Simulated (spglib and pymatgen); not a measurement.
Simulated powder pattern, Fe Kα, λ = 1.93735 Å (kinematic, ideal powder, no thermal factors, no anomalous dispersion; the 14 strongest lines at most, above 1 %, up to 2θ = 90°):

| 2θ (°) | I/Imax (%) |
|---|---|
| 14.10 | 23 |
| 16.30 | 7.9 |
| 35.99 | 46 |
| 40.63 | 57 |
| 43.22 | 100 |
| 47.27 | 31 |
| 49.58 | 5.3 |
| 60.81 | 11 |
| 61.47 | 6.2 |
| 65.97 | 9.7 |
| 70.92 | 14 |
| 73.94 | 51 |
| 75.73 | 14 |
| 89.69 | 13 |

### Question
To which candidate does the pattern belong?
(A) Dy2Sn5Rh3, Cmc2₁ (No. 36), a = 4.3980 Å, b = 26.5500 Å, c = 7.3345 Å, α = β = γ = 90.00°
(B) Y4MgRh, F-43m (No. 216), a = b = c = 13.7907 Å, α = β = γ = 90.00°
(C) Lu4MgRh, F-43m (No. 216), a = b = c = 13.3854 Å, α = β = γ = 90.00°
(D) Dy4MgRh, F-43m (No. 216), a = b = c = 13.6676 Å, α = β = γ = 90.00°

### Answer
D, Dy4MgRh, F-43m (No. 216), a = b = c = 13.6676 Å, α = β = γ = 90.00°

Other candidates: Dy2Sn5Rh3, DFT-relaxed, Materials Project mp-1106269; Lu4MgRh, DFT-relaxed, Materials Project mp-1210733; Y4MgRh, DFT-relaxed, Materials Project mp-1207807.

The structure is the DFT-relaxed one (GGA, GGA+U or r2SCAN) of Materials Project entry mp-571208. Worked out with spglib and pymatgen to 0.01 Å.
